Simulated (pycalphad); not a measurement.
Computed with pycalphad from the COST 507 light-alloy database (1999), at 1 atm. The database dates from 1999; later assessments differ in places, in temperatures and in the compounds included.

### Question
How does the equilibrium phase assembly of Li-0.65Al (at.%) change on cooling from 600 K to 300 K?

### Answer
```tsv
T (K)	phases above	phases below
450.3	LIQUID	BCC_A2 + LIQUID
447.9	BCC_A2 + LIQUID	AL4LI9 + BCC_A2
```
Changes were sought between steps of 10 K, so a narrower field can be missed.

Database names, with the compositions (at.%) that they take in these runs: AL4LI9: Li 69 Al 31. BCC_A2 is bcc.
